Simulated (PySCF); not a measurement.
Gas-phase reaction: 2 (CH3)3SiH + i-Si4H10 ⇌ 6 SiH4 + C6H6

Method: PySCF energies plus ideal-gas RRHO corrections (1 bar). † marks an energy on the PBE0/def2-TZVP geometry and frequencies; other levels use their own. MP2 and CCSD(T) freeze the core. 6-31G* has spherical d functions here. All species are closed-shell singlets. B3LYP is the form with VWN-RPA correlation. MP2 isn't extrapolated to the basis-set limit; its ΔH°(298 K) is 341.2 kJ in def2-SVP and 405.4 kJ in def2-TZVPP. CCSD(T) isn't extrapolated to the basis-set limit. The harmonic model lacks anharmonicity and excited electronic states, which grow with temperature; levels with a mode under 35 cm⁻¹ are left out. Internal rotation in (CH3)3SiH, i-Si4H10 is treated as a harmonic vibration of one conformer, which makes the entropy rough.

```tsv
level	ΔE electronic, kJ	ΔH°(298 K), kJ	ΔS°(298 K), J/K	ΔG°(2000 K), kJ
B3LYP/6-31G*	430	341	422	-402
B3LYP/def2-TZVP†	417	332	425	-410
BLYP/def2-TZVP†	376	291	425	-451
CCSD(T)/def2-SVP†	411	326	425	-416
HF/def2-TZVP†	361	276	425	-466
MP2/def2-SVP†	426	341	425	-401
PBE/def2-SVP	480	397	424	-341
PBE0/def2-SVP†	515	430	425	-312
r2SCAN/def2-TZVP†	527	441	425	-301
ωB97X-V/def2-TZVP†	521	436	425	-306
```
ΔH° is lowest at HF/def2-TZVP† and highest at r2SCAN/def2-TZVP†. No reference value is set beside these.
